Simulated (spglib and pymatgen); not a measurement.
Space group P-1 (No. 2); a = 6.262 Å, b = 7.534 Å, c = 8.010 Å, α = 99.32°, β = 112.26°, γ = 97.99°

```tsv
atom	site	symmetry	x	y	z
Cu	2i	1	0.1157	0.8952	0.2424
Cu	2i	1	0.4078	0.1251	0.7631
Cu	2i	1	0.3441	0.6154	0.4109
Cu	2i	1	0.8459	0.3295	0.0632
P	2i	1	0.0004	0.2159	0.4210
P	2i	1	0.3712	0.2640	0.1509
O	2i	1	0.4871	0.4160	0.3339
O	2i	1	0.3454	0.0726	0.1912
O	2i	1	0.1318	0.3004	0.0277
O	2i	1	0.1494	0.7798	0.4645
O	2i	1	0.3003	0.7272	0.2039
O	2i	1	0.0036	0.6218	0.6715
O	2i	1	0.2512	0.2036	0.5351
O	2i	1	0.8822	0.0338	0.2608
O	2i	1	0.5227	0.2736	0.0386
```

Primitive lattice vectors (Å):
```
 6.2625   0.0000   0.0000
-1.0467   7.4607   0.0000
-3.0337  -1.7360   7.2072
```

**Question.** Give the reciprocal lattice vectors (with 2π) and the volume of the Brillouin zone.

**Answer.** rows in 1/Å:
```
1.0033  0.1408  0.4562
0.0000  0.8422  0.2029
0.0000  0.0000  0.8718
```

Zone volume 0.7366 Å⁻³.

**Question.** Reduce the Γ-centred 8×6×6 Monkhorst–Pack mesh by symmetry and time reversal: how many points are left?

**Answer.** 148 of 288.

The structure is the DFT-relaxed one (GGA, GGA+U or r2SCAN) of Materials Project entry mp-5169. By spglib and pymatgen, symprec 0.01 Å.
